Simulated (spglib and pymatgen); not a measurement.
A powder of Pr6Fe13Hg is tetragonal.

Simulated powder pattern, Mo Kα, λ = 0.71073 Å (kinematic, ideal powder, no thermal factors, no anomalous dispersion; the 18 strongest lines at most, above 1 %, up to 2θ = 45°):

```csv
2θ (°),I/Imax (%)
12.47,64
12.71,30
14.31,100
14.59,41
15.75,42
16.01,97
16.39,31
17.31,69
19.18,32
19.45,41
20.99,37
22.71,46
24.01,23
24.75,29
25.79,38
28.85,28
29.54,33
35.40,21
```

Question: What lattice and cell parameters give these lines?

Answer: Centring I, a = 8.071 Å, b = 8.071 Å, c = 23.297 Å, α = 90.00°, β = 90.00°, γ = 90.00°. Lines: 12.47° (213), 12.71° (116), 14.31° (215)+(220), 14.59° (206), 15.75° (118), 16.01° (310), 16.39° (312), 17.31° (208), 19.18° (316), 19.45° (219), 20.99° (411), 22.71° (420)+(415), 24.01° (336), 24.75° (408), 25.79° (338), 28.85° (440)+(525), 29.54° (3 1 14), 35.40° (628)+(3 2 17). The structure behind the pattern has space group I4/mcm (No. 140); the lines alone need not fix it.

Coordinates from mp-1198021 of the Materials Project (computed, not measured). Worked out with spglib and pymatgen to 0.01 Å.
